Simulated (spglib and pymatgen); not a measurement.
## La₂W₂O₉ structure problem

Space group P-1 (No. 2); a = 7.044 Å, b = 7.301 Å, c = 7.309 Å, α = 70.42°, β = 84.94°, γ = 83.26°

```tsv
atom	site	symmetry	x	y	z
La	2i	1	0.1569	0.2589	0.1523
La	2i	1	0.6235	0.2730	0.4096
W	2i	1	0.1572	0.2032	0.6452
W	2i	1	0.2772	0.7302	0.0606
O	2i	1	0.3471	0.3508	0.6459
O	2i	1	0.0136	0.2753	0.8476
O	2i	1	0.5079	0.2303	0.0964
O	2i	1	0.3404	0.5095	0.2554
O	2i	1	0.2723	0.9148	0.1793
O	2i	1	0.8121	0.4185	0.0899
O	2i	1	0.0229	0.7062	0.5351
O	2i	1	0.8561	0.0563	0.1986
O	2i	1	0.3184	0.0961	0.4713
```

Q: Treat the ions as point charges La +3, W +6, O -2: what are the Madelung potentials and the lattice sum per formula unit?

A: Ewald energy -676.45 eV per La2W2O9 (-65268 kJ/mol). Potentials: La (2i at 0.157, 0.259, 0.152) -30.38 V, La (2i at 0.623, 0.273, 0.410) -31.04 V, W (2i at 0.157, 0.203, 0.645) -59.50 V, W (2i at 0.277, 0.730, 0.061) -60.84 V, O (2i at 0.347, 0.351, 0.646) 23.21 V, O (2i at 0.014, 0.275, 0.848) 28.52 V, O (2i at 0.508, 0.230, 0.096) 23.65 V, O (2i at 0.340, 0.510, 0.255) 23.82 V, O (2i at 0.272, 0.915, 0.179) 24.26 V, O (2i at 0.812, 0.418, 0.090) 22.29 V, O (2i at 0.023, 0.706, 0.535) 25.46 V, O (2i at 0.856, 0.056, 0.199) 28.90 V, O (2i at 0.318, 0.096, 0.471) 23.16 V (zero of potential: the cell average). This is the point-charge term alone, without repulsion, polarisation or covalency.

Structure: Materials Project mp-30162, relaxed with DFT. Worked out with spglib and pymatgen to 0.01 Å.
